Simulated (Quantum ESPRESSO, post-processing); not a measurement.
# BaHfO3(001), BaO on both faces: a series in the number of cells, part 6 of 16

Aim: how the results for BaHfO3(001), BaO on both faces change with the number of cells.

Quantum ESPRESSO 7.5; plane-wave DFT, PBE, GBRV ultrasoft pseudopotentials.

So far. Step 4 (Relaxing the ions, 1 cells): The relaxation lowers the energy by 10 meV an atom. Step 8 (Electrostatic potential, 1 cells): The slope in the vacuum is 0.100 eV/Å for an applied 0.10 V/Å, as it should be.

### 10. Relaxing the ions, 1 cells: field 0.1 V/Å

Now the ions may follow the field.

Input file m0.r1.in:

```
&control
  prefix = 'm0.r1'
  outdir = './out'
  pseudo_dir = './pseudo'
  nstep = 90
  forc_conv_thr = 6e-05
  calculation = 'relax'
  tefield = .true.
  dipfield = .true.
  etot_conv_thr = 1e-07
/
&system
  ibrav = 0
  nat = 7
  ntyp = 3
  ecutwfc = 40
  ecutrho = 200
  occupations = 'fixed'
  edir = 3
  emaxpos = 0.97
  eopreg = 0.04
  eamp = 0.00194469
/
&electrons
  conv_thr = 1e-10
  mixing_beta = 0.4
  electron_maxstep = 120
/
&ions
/
ATOMIC_SPECIES
  Ba  137.3270  ba_pbe_v1.uspp.F.UPF
  O   15.9990  o_pbe_v1.2.uspp.F.UPF
  Hf  178.4900  hf_pbe_v1.uspp.F.UPF
CELL_PARAMETERS angstrom
  4.20402568300000 0.00000000000000 0.00000000000000
  0.00000000000000 4.20402568300000 0.00000000000000
  0.00000000000000 0.00000000000000 20.21936161823809
ATOMIC_POSITIONS crystal
  Ba  0.000000000000 0.000000000000 0.401000107300
  O   0.500000000000 0.500000000000 0.396700963900
  Hf  0.500000000000 0.500000000000 0.500000000000
  O   0.500000000000 0.000000000000 0.500000000000
  O   0.000000000000 0.500000000000 0.500000000000
  Ba  0.000000000000 0.000000000000 0.598999892700
  O   0.500000000000 0.500000000000 0.603299036100
K_POINTS automatic
  4 4 1 0 0 0
```

The run is started by

```bash
OMP_NUM_THREADS=1 mpirun -n 8 pw.x -nk 1 -in m0.r1.in > m0.r1.out
```

Output:

```text
[banner, memory and clock lines left out]
Program PWSCF v.7.5 starts
[citation notice left out]

[...]
bravais-lattice index     =            0
     lattice parameter (alat)  =       7.9445  a.u.
     unit-cell volume          =    2411.5416 (a.u.)^3
     number of atoms/cell      =            7
     number of atomic types    =            3
     number of electrons       =        56.00
     number of Kohn-Sham states=           28
     kinetic-energy cutoff     =      40.0000  Ry
     charge density cutoff     =     200.0000  Ry
     scf convergence threshold =      1.0E-10
     mixing beta               =       0.4000
     number of iterations used =            8  plain     mixing
     energy convergence thresh.=      1.0E-07
     force convergence thresh. =      6.0E-05
     Exchange-correlation= SLA  PW   PBE  PBE
                           (   1   4   3   4   0   0   0)
     nstep                     =           90

[...]
PseudoPot. # 1 for Ba read from file:
     ./pseudo/ba_pbe_v1.uspp.F.UPF
     Pseudo is Ultrasoft + core correction, Zval = 10.0
     Generated by new atomic code, or converted to UPF format
     Using radial grid of  907 points,  7 beta functions with:
                l(1) =   0
                l(2) =   0
                l(3) =   1
                l(4) =   1
                l(5) =   2
                l(6) =   2
                l(7) =   3
     Q(r) pseudized with  6 coefficients,  rinner =    1.700   1.700   1.700
                                                       1.700   1.700   1.700
                                                       1.700

     PseudoPot. # 2 for O  read from file:
     ./pseudo/o_pbe_v1.2.uspp.F.UPF
     Pseudo is Ultrasoft + core correction, Zval =  6.0
     Generated by new atomic code, or converted to UPF format
     Using radial grid of  737 points,  5 beta functions with:
                l(1) =   0
                l(2) =   0
                l(3) =   1
                l(4) =   1
                l(5) =   2
     Q(r) pseudized with  8 coefficients,  rinner =    0.900   0.900   0.900
                                                       0.900   0.900

     PseudoPot. # 3 for Hf read from file:
     ./pseudo/hf_pbe_v1.uspp.F.UPF
     Pseudo is Ultrasoft + core correction, Zval = 12.0
     Generated by new atomic code, or converted to UPF format
     Using radial grid of  921 points,  8 beta functions with:
                l(1) =   0
                l(2) =   0
                l(3) =   0
                l(4) =   1
                l(5) =   1
                l(6) =   2
                l(7) =   2
                l(8) =   3
     Q(r) pseudized with  6 coefficients,  rinner =    1.200   1.200   1.200
                                                       1.200   1.200   1.200
                                                       1.200

     atomic species   valence    mass     pseudopotential
     Ba               10.00   137.32700     Ba( 1.00)
     O                 6.00    15.99900     O ( 1.00)
     Hf               12.00   178.49000     Hf( 1.00)

     No symmetry found

[...]
number of k points=    10
[...]
Dense  grid:   115089 G-vectors     FFT dimensions: (  36,  36, 180)

     Smooth grid:    82225 G-vectors     FFT dimensions: (  32,  32, 160)

     Check: negative core charge=   -0.000011

     Initial potential from superposition of free atoms

     starting charge      53.9700, renormalised to      56.0000

     negative rho (up, down):  3.099E-01 0.000E+00

     Adding external electric field

     Computed dipole along edir(3) :
        Dipole               -0.0000 Ry au,         -0.0000 Debye
        Dipole field         -0.0000 Ry au,

        E field amplitude [Ha a.u.]:  1.9447E-03
        Potential amp.        0.1427 Ry
        Total length         36.6807 bohr

     Starting wfcs are   55 randomized atomic wfcs

     per-process dynamical memory:    33.8 Mb

     Self-consistent Calculation

     iteration #  1     ecut=    40.00 Ry     beta= 0.40
     Davidson diagonalization with overlap
     ethr =  1.00E-02,  avg # of iterations =  2.0

     negative rho (up, down):  3.000E-01 0.000E+00

     Adding external electric field

     Computed dipole along edir(3) :
        Dipole                0.1060 Ry au,          0.2693 Debye
        Dipole field          0.0006 Ry au,

        E field amplitude [Ha a.u.]:  1.9447E-03
        Potential amp.        0.1022 Ry
        Total length         36.6807 bohr

     total energy              =    -429.06711012 Ry
     estimated scf accuracy    <       2.64514629 Ry

     iteration #  2     ecut=    40.00 Ry     beta= 0.40
[...]
negative rho (up, down):  2.961E-01 0.000E+00

[...]
Dipole                0.0991 Ry au,          0.2518 Debye
[...]
E field amplitude [Ha a.u.]:  1.9447E-03
[...]
total energy              =    -429.65711842 Ry
     estimated scf accuracy    <       0.27920019 Ry

     iteration #  3     ecut=    40.00 Ry     beta= 0.40
[...]
negative rho (up, down):  2.920E-01 0.000E+00

[...]
Dipole                0.0991 Ry au,          0.2518 Debye
[...]
E field amplitude [Ha a.u.]:  1.9447E-03
[...]
total energy              =    -429.65678174 Ry
     estimated scf accuracy    <       0.06394850 Ry

     iteration #  4     ecut=    40.00 Ry     beta= 0.40
[...]
negative rho (up, down):  2.917E-01 0.000E+00

[...]
Dipole                0.1056 Ry au,          0.2685 Debye
[...]
E field amplitude [Ha a.u.]:  1.9447E-03
[...]
total energy              =    -429.66715863 Ry
     estimated scf accuracy    <       0.01143812 Ry

     iteration #  5     ecut=    40.00 Ry     beta= 0.40
[...]
negative rho (up, down):  2.918E-01 0.000E+00

[...]
Dipole                0.1111 Ry au,          0.2823 Debye
[...]
E field amplitude [Ha a.u.]:  1.9447E-03
[...]
total energy              =    -429.66924433 Ry
[...]
Dipole                0.1109 Ry au,          0.2820 Debye
[...]
E field amplitude [Ha a.u.]:  1.9447E-03
[...]
End of self-consistent calculation

          k = 0.0000 0.0000 0.0000 ( 10189 PWs)   bands (ev):

   -59.2751 -28.1156 -28.1156 -27.9938 -25.5010 -25.4193 -16.4033 -15.8541
   -14.4305 -13.9177 -10.7683 -10.6564 -10.4890 -10.4890 -10.4001 -10.4001
    -1.6753  -1.6753  -1.2845  -1.1990  -1.0982  -0.4534  -0.4534  -0.1052
    -0.1052   0.5254   0.5802   0.5802

          k = 0.0000 0.2500 0.0000 ( 10264 PWs)   bands (ev):

   -59.2750 -28.1812 -28.1136 -27.9892 -25.4776 -25.4034 -16.2424 -15.6347
   -14.5057 -14.0184 -10.7910 -10.7111 -10.4566 -10.4445 -10.3592 -10.3474
    -2.4825  -2.0492  -1.7949  -1.2192  -1.1842  -0.9995  -0.8560  -0.4605
    -0.0441   0.2407   0.3311   0.6812

[...]
highest occupied level (ev):     0.6812

!    total energy              =    -429.66945245 Ry
     estimated scf accuracy    <          6.7E-11 Ry

     The total energy is the sum of the following terms:
     one-electron contribution =   -2160.92149656 Ry
     hartree contribution      =    1094.89703522 Ry
     xc contribution           =    -160.68564717 Ry
     ewald contribution        =     797.04102340 Ry
     electric field correction =      -0.00036733 Ry

     convergence has been achieved in  17 iterations

     negative rho (up, down):  2.917E-01 0.000E+00

     Forces acting on atoms (cartesian axes, Ry/au):

     atom    1 type  1   force =     0.00000000   -0.00000000    0.00211368
     atom    2 type  2   force =     0.00000001   -0.00000001   -0.00286647
     atom    3 type  3   force =     0.00000000    0.00000000    0.00422063
     atom    4 type  2   force =    -0.00000001    0.00000000   -0.00136996
     atom    5 type  2   force =    -0.00000001    0.00000001   -0.00136999
     atom    6 type  1   force =     0.00000000    0.00000000    0.00216622
     atom    7 type  2   force =     0.00000000   -0.00000000   -0.00289411

     Total force =     0.006879     Total SCF correction =     0.000011

     BFGS Geometry Optimization
     Energy error            =      4.7E-05 Ry
     Gradient error          =      4.2E-03 Ry/Bohr

     number of scf cycles    =   1
     number of bfgs steps    =   0

     energy             new  =    -429.6694524540 Ry

     new trust radius        =       0.0042206302 bohr
     new conv_thr            =            1.0E-10 Ry

ATOMIC_POSITIONS (crystal)
Ba               0.0000000002       -0.0000000004        0.4010554261
O                0.5000000011        0.4999999989        0.3966259431
Hf               0.5000000004        0.5000000003        0.5001104615
O                0.4999999988        0.0000000005        0.4999641456
O               -0.0000000011        0.5000000011        0.4999641450
Ba               0.0000000001        0.0000000001        0.5990565867
O                0.5000000004        0.4999999995        0.6032232920

[...]
NEW-OLD atomic charge density approx. for the potential

     Check: negative core charge=   -0.000011

     negative rho (up, down):  2.917E-01 0.000E+00

     Adding external electric field

     Computed dipole along edir(3) :
        Dipole                0.1194 Ry au,          0.3036 Debye
        Dipole field          0.0006 Ry au,

        E field amplitude [Ha a.u.]:  1.9447E-03
        Potential amp.        0.0970 Ry
        Total length         36.6807 bohr

     per-process dynamical memory:    64.1 Mb

[...]
!    total energy              =    -429.66948253 Ry
[...]
Total force =     0.002400     Total SCF correction =     0.000028
[...]
number of bfgs steps    =   1
[...]
energy             new  =    -429.6694825325 Ry
[...]
new trust radius        =       0.0020218507 bohr
[...]
!    total energy              =    -429.66948884 Ry
[...]
Total force =     0.001689     Total SCF correction =     0.000005
[...]
number of bfgs steps    =   2
[...]
energy             new  =    -429.6694888413 Ry
[...]
new trust radius        =       0.0025390476 bohr
[...]
!    total energy              =    -429.66949335 Ry
[...]
Total force =     0.001506     Total SCF correction =     0.000009
[...]
number of bfgs steps    =   3
[...]
energy             new  =    -429.6694933541 Ry
[...]
new trust radius        =       0.0025567021 bohr
[...]
!    total energy              =    -429.66949620 Ry
[...]
Total force =     0.000833     Total SCF correction =     0.000002
[...]
number of bfgs steps    =   4
[...]
energy             new  =    -429.6694961976 Ry
[...]
new trust radius        =       0.0010692327 bohr
[...]
!    total energy              =    -429.66949671 Ry
[...]
Total force =     0.000299     Total SCF correction =     0.000008
[...]
number of bfgs steps    =   5
[...]
energy             new  =    -429.6694967064 Ry
[...]
new trust radius        =       0.0002475468 bohr
[...]
!    total energy              =    -429.66949679 Ry
[...]
Total force =     0.000182     Total SCF correction =     0.000005
[...]
number of bfgs steps    =   6
[...]
energy             new  =    -429.6694967939 Ry
[...]
new trust radius        =       0.0002164493 bohr
[...]
!    total energy              =    -429.66949684 Ry
[...]
Total force =     0.000161     Total SCF correction =     0.000001
[...]
number of bfgs steps    =   7
[...]
energy             new  =    -429.6694968428 Ry
[...]
new trust radius        =       0.0002608575 bohr
[...]
Self-consistent Calculation

     iteration #  1     ecut=    40.00 Ry     beta= 0.40
     Davidson diagonalization with overlap
     ethr =  1.00E-06,  avg # of iterations =  1.0

     Threshold (ethr) on eigenvalues was too large:
     Diagonalizing with lowered threshold

     Davidson diagonalization with overlap
     ethr =  2.29E-11,  avg # of iterations =  5.2

     negative rho (up, down):  2.917E-01 0.000E+00

     Adding external electric field

     Computed dipole along edir(3) :
        Dipole                0.1336 Ry au,          0.3395 Debye
        Dipole field          0.0007 Ry au,

        E field amplitude [Ha a.u.]:  1.9447E-03
        Potential amp.        0.0916 Ry
        Total length         36.6807 bohr

     total energy              =    -429.66949687 Ry
     estimated scf accuracy    <       0.00000003 Ry

[...]
iteration #  8     ecut=    40.00 Ry     beta= 0.40
[...]
negative rho (up, down):  2.917E-01 0.000E+00

[...]
Dipole                0.1335 Ry au,          0.3394 Debye
[...]
E field amplitude [Ha a.u.]:  1.9447E-03
[...]
End of self-consistent calculation

          k = 0.0000 0.0000 0.0000 ( 10189 PWs)   bands (ev):

   -59.2755 -28.1160 -28.1160 -27.9941 -25.4861 -25.4353 -16.4034 -15.8542
   -14.4282 -13.9205 -10.7574 -10.6685 -10.4761 -10.4761 -10.4140 -10.4140
    -1.6753  -1.6753  -1.2845  -1.1991  -1.0977  -0.4532  -0.4532  -0.1045
    -0.1045   0.5241   0.5786
```

Wall time 1.8 min (8 MPI ranks of Arm Neoverse V2, shared host); peak memory 1.4 GiB.

The steps of the relaxation:

```
step  energy less that of the first step (eV)  largest force (eV/Å)
   1                                   0.0000                0.1085
   2                                  -0.0004                0.0342
   3                                  -0.0005                0.0300
   4                                  -0.0006                0.0352
   5                                  -0.0006                0.0180
   6                                  -0.0006                0.0044
   7                                  -0.0006                0.0027
   8                                  -0.0006                0.0027
   9                                  -0.0006                0.0019
  10                                  -0.0006                0.0005
```

Final coordinates:

```cif
data_structure
_symmetry_space_group_name_H-M 'P 1'
_symmetry_Int_Tables_number 1
_cell_length_a 4.2040
_cell_length_b 4.2040
_cell_length_c 20.2194
_cell_angle_alpha 90.000
_cell_angle_beta 90.000
_cell_angle_gamma 90.000
_cell_volume 357.35
loop_
_atom_site_label
_atom_site_type_symbol
_atom_site_fract_x
_atom_site_fract_y
_atom_site_fract_z
_atom_site_occupancy
Ba1 Ba 0.00000 0.00000 0.40125 1
O2 O 0.50000 0.50000 0.39653 1
Hf3 Hf 0.50000 0.50000 0.50000 1
O4 O 0.50000 0.00000 0.49991 1
O5 O 0.00000 0.50000 0.49991 1
Ba6 Ba 0.00000 0.00000 0.59926 1
O7 O 0.50000 0.50000 0.60313 1
```

Read from the output:

* free energy: -5845.9513 eV
* dipole along the normal: 0.07074 e·Å
* valence top, on the run's zero: 0.68 eV

### 11. Electrostatic potential, 1 cells

Input file m0.r1.pot.in:

```
&inputpp
  prefix = 'm0.r1'
  outdir = './out'
  filplot = 'm0.r1.pot.dat'
  plot_num = 11
/
```

The run is started by

```bash
OMP_NUM_THREADS=1 mpirun -n 8 pp.x -in m0.r1.pot.in > m0.r1.pot.out
```

Output:

```text
[banner, memory and clock lines left out]
Program POST-PROC v.7.5 starts
[citation notice left out]

[...]
./out/m0.r1.save/

[...]
negative rho (up, down):  2.917E-01 0.000E+00

     Adding external electric field

     Computed dipole along edir(3) :
        Dipole                0.1337 Ry au,          0.3398 Debye
        Dipole field          0.0007 Ry au,

        E field amplitude [Ha a.u.]:  1.9447E-03
        Potential amp.        0.0916 Ry
        Total length         36.6807 bohr

     Calling punch_plot, plot_num =  11

     Adding external electric field

     Computed dipole along edir(3) :
        Dipole                0.1337 Ry au,          0.3398 Debye
        Dipole field          0.0007 Ry au,

        E field amplitude [Ha a.u.]:  1.9447E-03
        Potential amp.        0.0916 Ry
        Total length         36.6807 bohr

     Writing data to file  m0.r1.pot.dat
     Message from routine chdens:
     namelist plot not found or invalid, exiting
```

Elapsed: 1.2 s, on 8 MPI ranks; peak memory 0.13 GiB; 8.4 s of CPU time.

Read from the output:

| Item | Value |
| --- | --- |
| upper vacuum line continued to the top atoms, over the valence top | 3.489 eV |
| slope of the potential below | 0.09965 eV/Å |
| lower vacuum line continued to the bottom atoms, over the valence top | 3.795 eV |

Electrostatic potential energy of an electron, with the sawtooth; zero at the highest filled level of the SCF mesh. Table of potential energy, planar mean by z:

```
z (Å)  potential energy, planar mean (eV)
    0                                3.32
    1                                3.10
    2                                3.20
    3                                3.29
    4                                3.39
    5                                3.48
    6                                3.47
    7                                1.98
    8                               -6.90
    9                              -0.594
   10                               -8.55
   11                              -0.522
   12                               -6.20
   13                               0.598
   14                                3.48
   15                                3.75
   16                                3.87
   17                                3.97
   18                                4.07
   19                                4.17
   20                                3.65
```

The slope in the vacuum is 0.100 eV/Å for an applied 0.10 V/Å, as it should be.

### 12. Response between 0 and 0.1 V/A, ions free, 1 cells

The response with the ions free follows from the relaxed dipole.

Numbers from this step:

```
change of slope in the vacuum : 0.09991 eV/Å
polarisability a cell         : 10.20 Å³
sheet polarisability 4πα/A    : 7.252 Å
```

Change of the potential energy, second field less first against z:

z (Å), change of the potential energy, second field less first (eV) and a bar from the least value:
```
        0     -0.323 ######
        1     -0.548 
        2     -0.448 ###
        3     -0.348 ######
        4     -0.248 ########
        5     -0.150 ###########
        6     -0.058 ##############
        7      0.023 ################
        8      0.007 ###############
        9     -0.037 ##############
       10     -0.019 ###############
       11      0.033 ################
       12     -0.024 ###############
       13     -0.034 ##############
       14      0.040 ################
       15      0.131 ###################
       16      0.228 ######################
       17      0.328 ########################
       18      0.428 ###########################
       19      0.528 ##############################
       20      0.007 ###############
```

[end of part 6 of 16]

[Logs are printed without paths, hosts, clocks, repeated set-up lines and the standing remarks that a program may print on its own settings, such as how far it seeks lower states.]

[Hosts, paths, dates, database ids (printed as entryN), source tags and the programs' standing remarks are cut or masked in the printed files.]

[Maps of the electrostatic potential energy from the unnamed code leave out the sawtooth potential of an applied field or a dipole correction, so their vacuum need not be flat; planar profiles and work functions include it.]
